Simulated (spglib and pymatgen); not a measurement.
Simulated powder pattern, Cu Kα, λ = 1.54184 Å (kinematic, ideal powder, no thermal factors, no anomalous dispersion; the 14 strongest lines at most, above 1 %, up to 2θ = 90°):

| 2θ (°) | I/Imax (%) |
|---|---|
| 27.13 | 17 |
| 30.44 | 18 |
| 32.38 | 18 |
| 34.54 | 18 |
| 35.45 | 25 |
| 36.69 | 100 |
| 37.98 | 79 |
| 39.88 | 16 |
| 40.57 | 30 |
| 43.55 | 24 |
| 47.51 | 35 |
| 48.68 | 43 |
| 68.82 | 16 |
| 70.38 | 21 |

Problem. Pick the candidate that matches the pattern.
A) NiP8W, P-31c (No. 163), a = b = 6.2259 Å, c = 8.7473 Å, α = β = 90.00°, γ = 120.00°
B) Nd2Ni7P4, Pmn2₁ (No. 31), a = 3.7412 Å, b = 9.1851 Å, c = 10.3883 Å, α = β = γ = 90.00°
C) Nd2Co12P7, P-6 (No. 174), a = b = 8.9784 Å, c = 3.6861 Å, α = β = 90.00°, γ = 120.00°
D) Ho2Ni12P7, P-6 (No. 174), a = b = 8.9597 Å, c = 3.6612 Å, α = β = 90.00°, γ = 120.00°

Solution. B, Nd2Ni7P4, Pmn2₁ (No. 31), a = 3.7412 Å, b = 9.1851 Å, c = 10.3883 Å, α = β = γ = 90.00°

Other candidates: Ho2Ni12P7, DFT-relaxed, Materials Project mp-28412; Nd2Co12P7, DFT-relaxed, Materials Project mp-974042; NiP8W, DFT-relaxed, Materials Project mp-1209791.

Coordinates from mp-540986 of the Materials Project (computed, not measured). (spglib and pymatgen; tolerance 0.01 Å.)
